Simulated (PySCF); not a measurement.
Gas-phase reaction: 3 H3SiCCH + 3 CH3NH2 = trisilylamine + 2 NH3 + 3 C3H4 (allene)

Method: PySCF energies plus ideal-gas RRHO corrections (1 bar). † marks an energy on the PBE0/def2-TZVP geometry and frequencies; other levels use their own. MP2 and CCSD(T) freeze the core. All species are closed-shell singlets. B3LYP is the form with VWN-RPA correlation. MP2 isn't extrapolated to the basis-set limit; its ΔH°(298 K) is -184.6 kJ in def2-SVP and -211.8 kJ in def2-TZVPP. CCSD(T) isn't extrapolated to the basis-set limit. The harmonic model lacks anharmonicity and excited electronic states, which grow with temperature; levels with a mode under 35 cm⁻¹ are left out. Internal rotation in CH3NH2, trisilylamine is treated as a harmonic vibration of one conformer, which makes the entropy rough.

| level | ΔE electronic, kJ | ΔH°(298 K), kJ | ΔS°(298 K), J/K | ΔG°(2500 K), kJ |
|---|---|---|---|---|
| B3LYP/def2-TZVP† | -253 | -266 | -47 | -175 |
| CCSD(T)/def2-SVP† | -203 | -216 | -47 | -125 |
| HF/def2-TZVP† | -213 | -226 | -47 | -135 |
| M06-2X/def2-TZVP† | -255 | -269 | -47 | -177 |
| MP2/def2-TZVPP† | -198 | -212 | -47 | -120 |
| PBE/def2-SVP | -248 | -263 | -34 | -209 |
| PBE/def2-TZVP† | -267 | -280 | -47 | -189 |
| PBE0/def2-TZVP | -260 | -273 | -47 | -182 |
| LDA/def2-TZVP† | -303 | -316 | -47 | -225 |
| ωB97X-V/def2-TZVP† | -243 | -256 | -47 | -165 |
ΔH° is lowest at LDA/def2-TZVP† and highest at MP2/def2-TZVPP†. No reference value is set beside these.
